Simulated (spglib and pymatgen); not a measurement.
BaBiO3: cubic, a = 4.4281 Å, b = 4.4281 Å, c = 4.4281 Å, α = 90.00°, β = 90.00°, γ = 90.00°.

Problem. Compute d for (-1 0 1) and (2 1 -2) and their interplanar angle.

Solution. d(-1 0 1) = 3.131 Å, d(2 1 -2) = 1.476 Å, angle between normals 160.5°; both lie in the zone [-1 0 -1].

Problem. Give the spacings of the planes (1 3 -2) and (331) and the angle between them.

Solution. d(1 3 -2) = 1.183 Å, d(331) = 1.016 Å, angle between normals 52.2°; both lie in the zone [9 -7 -6].

Problem. Give the spacings of the planes (131) and (-1 2 -1) and the angle between them.

Solution. d(131) = 1.335 Å, d(-1 2 -1) = 1.808 Å, angle between normals 60.5°; both lie in the zone [-1 0 1].

Coordinates from mp-545783 of the Materials Project (computed, not measured). Worked out with spglib and pymatgen to 0.01 Å.
